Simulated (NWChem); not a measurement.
Molecule: C$_{2}$H$_{6}$GeO; SMILES C=[CH][GeH2][OH]

```xyz
10

Ge    -0.3564     0.4212    -0.0003
O      0.9780     1.5975    -0.1727
C      0.2893    -1.3366     0.5044
C      0.2652    -2.3712    -0.3415
H     -0.9766     0.3512    -1.4025
H     -1.3552     0.9519     1.0540
H      1.3951     1.8177     0.6664
H      0.6813    -1.4928     1.5177
H     -0.1149    -2.2729    -1.3652
H      0.6233    -3.3671    -0.0556
```
Atoms are numbered in this order, from 1.

Program: NWChem. Geometry: optimised at PBE0/def2-SVP. B3LYP is NWChem's, with the RPA form of VWN correlation. Vertical excitations in the gas phase; the lowest state need not have the same character in each row.

```json
[
 {"level": "PBE/def2-SVP, full TDDFT", "lowest excitation, singlet (eV)": "5.02", "lowest state with f > 0.02, singlet (eV)": "6.03", "orbital gap (eV)": "4.90"},
 {"level": "B3LYP/def2-SVP, full TDDFT", "lowest excitation, singlet (eV)": "5.88", "lowest state with f > 0.02, singlet (eV)": "6.82", "orbital gap (eV)": "7.01"},
 {"level": "Hartree-Fock/def2-SVP, TDHF", "lowest excitation, singlet (eV)": "7.46", "lowest state with f > 0.02, singlet (eV)": "7.46", "orbital gap (eV)": "13.82"}
]
```
